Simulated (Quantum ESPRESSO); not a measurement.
**Variants of one calculation on GaAs (F-43m, 2 atoms in the cell)**

```
GaAs
1.0
    0.00000     2.93518     2.93518
    2.93518     0.00000     2.93518
    2.93518     2.93518     0.00000
Ga As
1 1
Direct
  0.00000   0.00000   0.00000
  0.25000   0.25000   0.25000
```

Base run A: PBE, PSlibrary PAW (PBE, semicore) pseudopotentials in Quantum ESPRESSO, self-consistent single point.

Its settings: ecutwfc = 70 Ry; ecutrho = 490 Ry; occupations = smearing; smearing = methfessel-paxton; degauss = 0.0147 Ry; potentials = {Ga: Ga.pbe-dn-kjpaw_psl.1.0.0.UPF, As: As.pbe-dn-kjpaw_psl.1.0.0.UPF}; K_POINTS = automatic 8 8 8 0 0 0; conv_thr = 1e-11 Ry.

The starting cell comes from a database of computed structures (which also holds hypothetical and non-ambient phases and stackings), without a prior relaxation at this level. Its lattice was rescaled by a random factor within 2.5 % of one. In the base run, with a pressure of about -3 GPa the cell is away from its equilibrium volume at this level. The run gives no clean gap (levels at the Fermi energy touch, overlap or are partly filled at this smearing), which alone does not show that the compound is a metal.

ΔF is the free energy per atom less that of run A. A dash stands where there is no value to compare (another energy zero or no entropy term, no result, no spin, no clean gap, or a mesh too coarse for one). Absolute energies have different zeros for different potentials, functionals, Hubbard and dispersion terms and are not compared across them.

Runs B, C sample the zone with one or two k-points, far too few for so small a cell.

```json
[
 {"run": "A", "change": "base", "ΔF (meV/atom)": "0.00", "pressure (GPa)": "-3.38", "largest force (eV/Å)": "0.000", "k-points": "29", "valence electrons": "28"},
 {"run": "B", "change": "K_POINTS: automatic 8 8 8 0 0 0 → automatic 1 1 1 0 0 0", "ΔF (meV/atom)": "7599.8", "pressure (GPa)": "74.88", "largest force (eV/Å)": "0.000", "k-points": "1", "valence electrons": "28"},
 {"run": "C", "change": "2 x 2 x 1 supercell at the zone centre alone; K_POINTS: automatic 8 8 8 0 0 0 → automatic 1 1 1 0 0 0", "ΔF (meV/atom)": "2165.3", "pressure (GPa)": "16.86", "largest force (eV/Å)": "0.890", "k-points": "1", "valence electrons": "112"},
 {"run": "D", "change": "ecutrho: 490 Ry → 350 Ry", "ΔF (meV/atom)": "-0.07", "pressure (GPa)": "-3.38", "largest force (eV/Å)": "0.000", "k-points": "29", "valence electrons": "28"},
 {"run": "E", "change": "ecutwfc: 70 Ry → 85 Ry; ecutrho: 490 Ry → default; pseudopotentials: {Ga: Ga.pbe-dn-kjpaw_psl.1.0.0.UPF, As: As.pbe-dn-kjpaw_psl.1.0.0.UPF} → {Ga: Ga.upf, As: As.upf}", "ΔF (meV/atom)": "–", "pressure (GPa)": "-3.27", "largest force (eV/Å)": "0.000", "k-points": "29", "valence electrons": "28"},
 {"run": "F", "change": "nbnd: default → 14", "ΔF (meV/atom)": "-0.11", "pressure (GPa)": "-3.38", "largest force (eV/Å)": "0.000", "k-points": "29", "valence electrons": "28"},
 {"run": "G", "change": "K_POINTS: automatic 8 8 8 0 0 0 → automatic 6 6 6 0 0 0", "ΔF (meV/atom)": "9.2", "pressure (GPa)": "-3.30", "largest force (eV/Å)": "0.000", "k-points": "16", "valence electrons": "28"},
 {"run": "H", "change": "input_dft: default → vdw-df2 [vdW-DF2]", "ΔF (meV/atom)": "–", "pressure (GPa)": "1.31", "largest force (eV/Å)": "0.000", "k-points": "29", "valence electrons": "28"},
 {"run": "I", "change": "use_all_frac: default → true", "ΔF (meV/atom)": "0.00", "pressure (GPa)": "-3.38", "largest force (eV/Å)": "0.000", "k-points": "29", "valence electrons": "28"},
 {"run": "J", "change": "mixing_beta: default → 0.5", "ΔF (meV/atom)": "0.00", "pressure (GPa)": "-3.38", "largest force (eV/Å)": "0.000", "k-points": "29", "valence electrons": "28"},
 {"run": "K", "change": "mixing_beta: default → 0.2; mixing_mode: default → TF", "ΔF (meV/atom)": "0.00", "pressure (GPa)": "-3.38", "largest force (eV/Å)": "0.000", "k-points": "29", "valence electrons": "28"},
 {"run": "L", "change": "input_dft: default → vdw-df-obk8 [optB88-vdW]", "ΔF (meV/atom)": "–", "pressure (GPa)": "-3.58", "largest force (eV/Å)": "0.000", "k-points": "29", "valence electrons": "28"}
]
```

Run B against A: The free energy goes up by 7.60 eV/atom and the pressure goes from -3.38 to 74.88 GPa.

Run H against A: The pressure goes from -3.38 to 1.31 GPa.

Run G against A: The free energy rises by 9.2 meV/atom and the pressure moves little (-3.38 to -3.30 GPa).
